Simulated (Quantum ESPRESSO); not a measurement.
# MgTlF₃: field gradients at the nuclei

```xyz
5
Lattice="4.0770 0.0000 0.0000 0.0000 2.8833 2.8815 0.0000 -2.8833 2.8815" Properties=species:S:1:pos:R:3 pbc="T T T"
Mg     0.0000     0.0000     2.8770
Tl     2.0385     0.0000     5.7501
F      2.0385     0.0000     2.8666
F      0.0000     1.4442     4.3097
F      0.0000    -1.4442     4.3097
```
Geometry: a computed entry of the Materials Project; it was not checked against measured cells. It is MgTlF3 in Amm2; whether this form has been observed was not checked. Stability against distortions was not tested.

Convention: |Vzz| is the largest principal value, η_Q = (Vxx − Vyy)/Vzz, |C_Q| = |eQVzz/h|. Cores are frozen. Against all-electron runs on small test molecules, this scheme's |Vzz| missed by −6 to +4 % (−29 % in KF) on F. Static lattice: thermal averaging is not included.

Quadrupole moments taken as inputs (sizes, barn, from the tables of PySCF and pymatgen): ²⁵Mg 0.199.

Question: What do the calculations give at each independent site (field gradients by PBE PAW (JTH datasets; density from pw.x of a modified build of Quantum ESPRESSO, gradients reconstructed from it by a script), 22.5 Ha, k-mesh 6×6×6 through Γ)?

Answer: 
```json
[
 {"site": "Mg (atom 1)", "site symmetry": "mm2", "Vzz (a.u.)": "under 0.02", "η_Q": "–", "∣C_Q∣ (MHz)": "under 0.94 (²⁵Mg)"},
 {"site": "Tl (atom 2)", "site symmetry": "mm2", "Vzz (a.u.)": "under 0.02", "η_Q": "–", "∣C_Q∣ (MHz)": "–"},
 {"site": "F1 (atom 3)", "site symmetry": "mm2", "Vzz (a.u.)": "0.476", "η_Q": "0.00", "∣C_Q∣ (MHz)": "–"},
 {"site": "F2 (atoms 4, 5)", "site symmetry": "m", "Vzz (a.u.)": "0.476", "η_Q": "0.00", "∣C_Q∣ (MHz)": "–"}
]
```
